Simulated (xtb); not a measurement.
Se(Me)(NH2) (CH5NSe), SMILES C[Se]N. All values are semi-empirical tight-binding results from xtb (GFN2-xTB unless named), good for trends rather than for accurate numbers. Geometry: GFN2-xTB. The values are those of a single conformer.

Optimised geometry:

Bonded distances (Å): Se1–C2 1.969, Se1–N6 1.839, C2–H3 1.088, C2–H4 1.088, C2–H5 1.084, N6–H7 1.016, N6–H8 1.016. Angles (°): C2–Se1–N6 101.9, Se1–C2–H3 109.6, Se1–C2–H4 109.6, Se1–C2–H5 107.1, H3–C2–H4 110.6, H3–C2–H5 109.9, H4–C2–H5 109.9, Se1–N6–H7 111.6, Se1–N6–H8 111.6, H7–N6–H8 109.1.
Charge 0, spin multiplicity 1.

Computed properties:
The point group as xtb finds it comes out as Cs and the orbital gap is 4.18 eV. The zero-point energy is 37.9 kcal/mol and the G − E(el) at 298.15 K (modified RRHO) is 20.1 kcal/mol. The static polarisability (D4 model) comes out as 52.1 bohr³ and the solvation energy, GFN2-xTB/ALPB(water) is -3.9 kcal/mol. The solvation energy, GFN2-xTB/ALPB(thf) comes out as -5.3 kcal/mol.

Computed atomic charges and the Wiberg bond orders between heavy atoms:
charges (e) Se1 -0.13, C2 -0.08, H3 0.05, H4 0.05, H5 0.06, N6 -0.29, H7 0.17, H8 0.17. Bond orders Se1–C2 1.03, Se1–N6 1.23.
